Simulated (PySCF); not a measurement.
Gas-phase reaction: AlH2Cl + 2 AlCl2 + HCl → 3 AlHCl2

Computed with PySCF (xtb for GFN2) and rigid-rotor harmonic-oscillator thermochemistry at 1 bar. † marks an energy on the PBE0/def2-TZVP geometry and frequencies; other levels use their own. MP2 freezes the core. 6-31G* has spherical d functions here. Open shells (unrestricted): AlCl2 (multiplicity 2); the rest are closed-shell singlets. GFN2 has no spin-polarisation term. B3LYP is the form with VWN-RPA correlation. AlH2Cl, AlHCl2: computed as isolated molecules; such fragments, hydroxides, amides, oligomers or adducts are transient or little studied in the gas. MP2 isn't extrapolated to the basis-set limit; its ΔH°(298 K) is -422.6 kJ in def2-SVP and -415.5 kJ in def2-TZVPP. The harmonic model lacks anharmonicity and excited electronic states, which grow with temperature; levels with a mode under 35 cm⁻¹ are left out.

| level | ΔE electronic, kJ | ΔH°(298 K), kJ | ΔS°(298 K), J/K | ΔG°(2000 K), kJ |
|---|---|---|---|---|
| B3LYP/6-31G* | -400 | -396 | -154 | -104 |
| BLYP/def2-TZVP† | -381 | -377 | -154 | -88 |
| GFN2-xTB | -522 | -517 | -155 | -223 |
| MP2/def2-SVP† | -426 | -423 | -154 | -133 |
| PBE/def2-SVP | -399 | -395 | -154 | -105 |
| ωB97X-V/def2-TZVP† | -434 | -431 | -154 | -141 |
ΔH° is lowest at GFN2-xTB and highest at BLYP/def2-TZVP†. No reference value is set beside these.
